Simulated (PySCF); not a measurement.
Gas-phase reaction: Si2H6 + SiF4 ⇌ 2 SiH3F + SiF2

Energies from PySCF, thermal terms from the rigid-rotor harmonic-oscillator model, ideal gas at 1 bar. † marks an energy on the PBE0/def2-TZVP geometry and frequencies; other levels use their own. MP2 and CCSD(T) freeze the core. 6-31G* has spherical d functions here. All species are closed-shell singlets. MP2 isn't extrapolated to the basis-set limit; its ΔH°(298 K) is 186.8 kJ in def2-SVP and 194.5 kJ in def2-TZVPP. CCSD(T) isn't extrapolated to the basis-set limit; its ΔH°(298 K) is 176.2 kJ in def2-SVP and 191.7 kJ in def2-TZVPP. The harmonic model lacks anharmonicity and excited electronic states, which grow with temperature; levels with a mode under 35 cm⁻¹ are left out. Internal rotation in Si2H6 is treated as a harmonic vibration of one conformer, which makes the entropy rough.

ΔH° and ΔS° at 298 K: CCSD(T)/def2-SVP† 176 kJ, 176 J/K; HF/6-31G* 186 kJ, 179 J/K; MP2/def2-SVP† 187 kJ, 176 J/K; PBE0/def2-SVP† 200 kJ, 176 J/K; ωB97X-V/def2-TZVP† 193 kJ, 176 J/K.

**Question.** With the heat capacities included, give log10 K (1 bar) at 500, 1000, 1200, 1400, 1600 K from CCSD(T)/def2-SVP†, HF/6-31G*, MP2/def2-SVP†, PBE0/def2-SVP†, ωB97X-V/def2-TZVP†.

**Answer.** 
```json
[
 {"T (K)": "500", "CCSD(T)/def2-SVP†": "-9.3", "HF/6-31G*": "-10.2", "MP2/def2-SVP†": "-10.4", "PBE0/def2-SVP†": "-11.8", "ωB97X-V/def2-TZVP†": "-11.1"},
 {"T (K)": "1000", "CCSD(T)/def2-SVP†": "-0.5", "HF/6-31G*": "-0.8", "MP2/def2-SVP†": "-1.0", "PBE0/def2-SVP†": "-1.7", "ωB97X-V/def2-TZVP†": "-1.3"},
 {"T (K)": "1200", "CCSD(T)/def2-SVP†": "1.0", "HF/6-31G*": "0.7", "MP2/def2-SVP†": "0.5", "PBE0/def2-SVP†": "-0.1", "ωB97X-V/def2-TZVP†": "0.2"},
 {"T (K)": "1400", "CCSD(T)/def2-SVP†": "1.9", "HF/6-31G*": "1.7", "MP2/def2-SVP†": "1.6", "PBE0/def2-SVP†": "1.1", "ωB97X-V/def2-TZVP†": "1.3"},
 {"T (K)": "1600", "CCSD(T)/def2-SVP†": "2.7", "HF/6-31G*": "2.5", "MP2/def2-SVP†": "2.3", "PBE0/def2-SVP†": "1.9", "ωB97X-V/def2-TZVP†": "2.1"}
]
```
